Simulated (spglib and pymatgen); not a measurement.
Tb$_{5}$Br$_{8}$ structure problem

```cif
data_Br16Tb10
_chemical_formula_sum 'Tb10 Br16'
_space_group_name_H-M_alt 'C2/m'
_space_group_IT_number 12
_space_group_name_Hall '-C 2y'
_cell_length_a 20.35245
_cell_length_b 3.94262
_cell_length_c 14.12225
_cell_angle_alpha 90.000
_cell_angle_beta 131.635
_cell_angle_gamma 90.000
loop_
_atom_site_label
_atom_site_type_symbol
_atom_site_symmetry_multiplicity
_atom_site_Wyckoff_symbol
_atom_site_fract_x
_atom_site_fract_y
_atom_site_fract_z
_atom_site_occupancy
Tb1 Tb 4 i 0.14119 0.00000 0.65240 1
Tb2 Tb 4 i 0.01450 0.50000 0.37658 1
Tb3 Tb 2 a 0.00000 0.00000 0.00000 1
Br1 Br 4 i 0.03244 0.00000 0.23045 1
Br2 Br 4 i 0.29695 0.00000 0.42564 1
Br3 Br 4 i 0.13327 0.50000 0.10244 1
Br4 Br 4 i 0.32738 0.00000 0.16834 1
```

Question: Compute the powder pattern for neutron radiation (λ = 1.5401 Å).

Answer: Simulated powder pattern, neutron, λ = 1.5401 Å (kinematic, ideal powder, no thermal factors, coherent scattering alone; the 30 strongest lines at most, above 1 %, up to 2θ = 90°):

```tsv
2θ (°)	d (Å)	I/Imax (%)	hkl
12.53	7.056	14	(-2 0 2)
18.81	4.713	13	(-4 0 1)
26.32	3.383	20	(-3 1 1)+(-6 0 3)
28.65	3.112	17	(310)
29.53	3.022	100	(-3 1 3)
29.76	2.998	22	(401)
33.12	2.701	34	(311)
33.49	2.673	46	(-5 1 1)
34.76	2.578	43	(-5 1 4)
35.37	2.535	23	(600)
38.22	2.352	20	(-6 0 6)
44.85	2.019	61	(114)
45.57	1.988	19	(-8 0 7)
45.99	1.971	43	(020)
47.33	1.918	33	(-9 1 3)
54.17	1.691	22	(-12 0 6)
55.74	1.647	15	(421)
57.11	1.611	14	(-4 2 5)+(603)
59.32	1.556	19	(620)
61.29	1.511	18	(-6 2 6)
65.82	1.417	15	(911)+(604)
66.75	1.400	21	(-8 2 7)
71.42	1.319	38	(-11 1 10)+(008)
73.14	1.293	16	(-2 2 7)
73.73	1.284	32	(-12 2 6)+(-3 1 9)
74.33	1.275	17	(-13 1 2)
74.95	1.266	21	(-3 3 3)
77.81	1.226	13	(-5 3 4)+(-8 2 9)
84.34	1.147	25	(134)
86.14	1.128	14	(-9 3 3)
```

Structure: Materials Project mp-31007, relaxed with DFT. Worked out with spglib and pymatgen to 0.01 Å.
